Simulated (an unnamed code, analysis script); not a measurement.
## ZrMnP: E(M) from dE/dM

For ZrMnP, rebuild E(M) from the holding fields alone, and find where a free run should settle.

Program: the unnamed code. Level of theory: PBE, PAW set soft_2. Results are calculated unless marked as measured.

## Step 1: Starting point

Symmetry: Pnma, No. 62, orthorhombic system. The conventional cell has a = 6.448 Å, b = 3.631 Å, c = 7.588 Å, α = 90.00°, β = 90.00°, γ = 90.00°. Nearest to Zr lie 5 P at 2.67 to 2.75 Å and 5 Mn at 2.91 to 2.99 Å. Mn has 4 P at 2.40 to 2.51 Å and 2 Mn at 2.67 Å and 5 Zr at 2.91 to 2.99 Å nearest. Nearest to P lie 4 Mn at 2.40 to 2.51 Å and 5 Zr at 2.67 to 2.75 Å. Farther neighbours are not listed.

The cell comes from the Materials Project, a database of computed structures, and the real compound, where it exists, may take another one.

The cell of this run holds 12 atoms, 4 of them with a starting moment; values «a cell» refer to the cell of the run in question.

## Step 2: One of the runs

Contents of input.yaml:

```yaml
crystal:
  lattice:
    - [6.4484385102, 0.0, 0.0]
    - [0.0, 3.63143121, 0.0]
    - [0.0, 0.0, 7.5877317903]
  atoms:
    - { symbol: Zr, position: [0.03299612, 0.25, 0.32388589] }
    - { symbol: Zr, position: [0.53299612, 0.25, 0.17611411] }
    - { symbol: Zr, position: [0.46700388, 0.75, 0.82388589] }
    - { symbol: Zr, position: [0.96700388, 0.75, 0.67611411] }
    - { symbol: Mn, position: [0.86521084, 0.75, 0.05990145], spin: 0.2855 }
    - { symbol: Mn, position: [0.63478916, 0.25, 0.55990145], spin: 0.2855 }
    - { symbol: Mn, position: [0.36521084, 0.75, 0.44009855], spin: 0.2855 }
    - { symbol: Mn, position: [0.13478916, 0.25, 0.94009855], spin: 0.2855 }
    - { symbol: P, position: [0.76514632, 0.25, 0.87225216] }
    - { symbol: P, position: [0.26514631, 0.25, 0.62774784] }
    - { symbol: P, position: [0.23485368, 0.75, 0.12774784] }
    - { symbol: P, position: [0.73485368, 0.75, 0.37225216] }
magnetization:
  spin_polarized: true
  initial_magnetization: 1.142
  spin_locking: { lock_magnetization: hard }
kpoints:
  mp_grid: { grid: [5, 9, 5] }
hamiltonian:
  xc: pbe
scf:
  occupations: { method: fermi_dirac, width: 0.05 }
  max_iter: 120
  convergence: { dr2_threshold: 1.0e-08 }
basis:
  ecutwfc: 420.0
```

On the command line:

```bash
dft run input.yaml --threads 1 --pin off --max-ram 2560MiB --backend cpu --events-out ev --progress --plain --runs-dir out
```

Numbers of over 12 decimals in the logs are rounded to 6 here.

Log:

```text
Engine: dft, aarch64-unknown-linux-gnu
Pseudopotentials: kind: paw
Pseudopotential: Zr, paw, valence charge 12, recommended cutoff 420 eV (normal), Zr.paw
Pseudopotential: Mn, paw, valence charge 15, recommended cutoff 420 eV (normal), Mn.paw
Pseudopotential: P, paw, valence charge 5, recommended cutoff 420 eV (normal), P.paw
Functional definition: PBE
  parameter kappa = 0.804
[...]
E_nonlocal   = 1406.172674
  E_hartree    = 4464.722490
  E_xc         = -1364.322247
  E_vxc        = -1612.035162  (∫ρ·V_xc dr)
  E_paw        = -19290.157018  (= ΣΔE_a)
  E_vpaw       = -1543.353451  (= ΣTr[D̂ρ^β])
  E_aug_tail   = 0.000073  (compensation charges beyond the density's cutoff)
  E_ewald      = -12408.138722
  E_smearing   = -0.123866  (= −TS)
  E_closure    = 0.000000  (closes the sum)
  Σ components = -35364.968165   (vs F -35364.968165, Δ=0.00e0)
[key lines of the parts left out:]
SCF converged after 15 iterations
Magnetization: 1.1420 μB (64.5710 up, 63.4290 down)
Free energy (F): -35364.968165 eV
Fermi energy:    16.062563 (↑ 15.941417, ↓ 16.183709) eV
```

It took 8.1 min on 1 thread of Arm Neoverse V1, shared host; peak memory 1.7 GiB.

## Step 3: The table

The runs differ in the fixed total moment M alone. Energies count from a run without spin. The field is B = (E_F↑ − E_F↓)/2μB.

| M (μB a cell) | E (meV a cell) | B (T) |
| --- | --- | --- |
| 1.142 | -138.32 | -2093 |
| 2.284 | -308.56 | -3035 |
| 3.426 | -534.04 | -3727 |
| 4.568 | -790.41 | -3934 |
| 5.71 | -1042.18 | -3585 |
| 6.852 | ? | -2435 |
| 7.994 | -1329.64 | 425 |
| 9.135 | -1126.91 | 4714 |
| 10.277 | -749.86 | 6595 |

Wanted: E at M = 6.852 μB.

## Step 4: The relation

Moving δN electrons from the down to the up channel costs (E_F↑ − E_F↓) δN and raises M by 2 μB δN, so dE/dM = (E_F↑ − E_F↓)/2μB = B, and one tesla is 0.05788 meV per μB. Between neighbours the trapezoid rule gives ΔE ≈ ½ (B₁ + B₂) ΔM × 0.05788:

| from M | to M | ΔE by the rule (meV) | ΔE of the runs (meV) |
| --- | --- | --- | --- |
| 1.142 | 2.284 | -169.50 | -170.23 |
| 2.284 | 3.426 | -223.51 | -225.49 |
| 3.426 | 4.568 | -253.22 | -256.36 |
| 4.568 | 5.71 | -248.51 | -251.77 |
| 5.71 | 6.852 | -198.96 | ? |
| 6.852 | 7.994 | -66.42 | ? |
| 7.994 | 9.135 | 169.72 | 202.73 |
| 9.135 | 10.277 | 373.80 | 377.05 |

So E(6.852) ≈ -1042.18 + ½ × (-3585 + -2435) × 1.142 × 0.05788 = -1241 meV.

## Step 5: Where the field vanishes

B changes sign from negative to positive between 6.852 and 7.994 μB, a minimum of E. Linear interpolation puts B = 0 at M = 6.852 + 2435 × 1.142 / 2860 = 7.82 μB.

## Step 6: Outcome

```yaml
predicted_energy: -1241 meV
computed_energy: -1247 meV
moment_at_b_0_by_hand_and_by_a_free_run: 7.82 and 7.91 μB
```

What this shows: The rule predicts -1241 meV, and the run gave -1247 meV; the trapezoid rule takes B as linear between the points. A free run settled at 7.91 μB, against 7.82 μB by hand. From M = 0, with E = 0 and B = 0, the rule would give -69 meV at the first row against -138, so these runs don't join the state without spin smoothly. Only parallel starts were used; spin–orbit coupling and spin fluctuations are left out. Energies are free energies at a smearing of 0.05 eV, and with partly filled levels differences shift, at times strongly, as the smearing goes to zero.

[Logs and program files are shortened in this print: banners, set-up blocks, solver, clock and traceback lines can be left out without a mark of their own.]

[Logs are printed without paths, hosts, clocks, repeated set-up lines and the standing remarks that a program may print on its own settings, such as how far it seeks lower states.]

[Hosts, paths, dates, database ids (printed as entryN), source tags and the programs' standing remarks are cut or masked in the printed files.]
